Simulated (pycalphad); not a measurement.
All values are pycalphad results on the COST 507 light-alloy database (1999) (1 atm), not direct measurements. These are 1990s assessments: newer ones move some temperatures and phases. Phase fractions are per mole of atoms. Diffusion is slow at the low end, where real alloys seldom reach equilibrium.

Give the equilibrium state of W-87.14Ti (wt.%) at 750 K.


```
T = 750.00 K, P = 101325 Pa, N = 1 mol of atoms
G = -29617 J/mol, H = 12734 J/mol, S = 56.47 J/(mol K)  (SER reference)
chemical potentials (J/mol): W -32042, Ti -29524
phase             fraction       x(W)      x(Ti)
HCP_A3              0.9533   0.000236     0.9998
BCC_A2              0.0467     0.7873     0.2127
```

Give the equilibrium state of W-87.14Ti (wt.%) at 2050 K.


```
T = 2050.00 K, P = 101325 Pa, N = 1 mol of atoms
G = -131854 J/mol, H = 73321 J/mol, S = 100.09 J/(mol K)  (SER reference)
chemical potentials (J/mol): W -139901, Ti -131545
phase             fraction       x(W)      x(Ti)
LIQUID              0.8151     0.0262     0.9738
BCC_A2              0.1849     0.0847     0.9153
```

BCC_A2 is bcc; HCP_A3 is hcp.
